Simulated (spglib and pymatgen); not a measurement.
Simulated powder pattern, Co Kα, λ = 1.79026 Å (kinematic, ideal powder, no thermal factors, no anomalous dispersion; the 14 strongest lines at most, above 1 %, up to 2θ = 90°):

```tsv
2θ (°)	I/Imax (%)
31.81	1.5
45.61	43
51.36	100
56.68	88
84.34	5.9
88.65	20
```

Q: Pick the candidate that matches the pattern.
A. V3Ge, Pm-3n (No. 223), a = b = c = 4.7402 Å, α = β = γ = 90.00°
B. V3Fe, Pm-3n (No. 223), a = b = c = 4.6190 Å, α = β = γ = 90.00°
C. V3Si, Pm-3n (No. 223), a = b = c = 4.6837 Å, α = β = γ = 90.00°
D. FeCo, Pm-3m (No. 221), a = b = c = 2.8390 Å, α = β = γ = 90.00°

A: B, V3Fe, Pm-3n (No. 223), a = b = c = 4.6190 Å, α = β = γ = 90.00°

Other candidates: V3Ge, DFT-relaxed, Materials Project mp-1221; V3Si, DFT-relaxed, Materials Project mp-2567; FeCo, DFT-relaxed, Materials Project mp-2090.

The structure is the DFT-relaxed one (GGA, GGA+U or r2SCAN) of Materials Project entry mp-1079399. (spglib and pymatgen; tolerance 0.01 Å.)
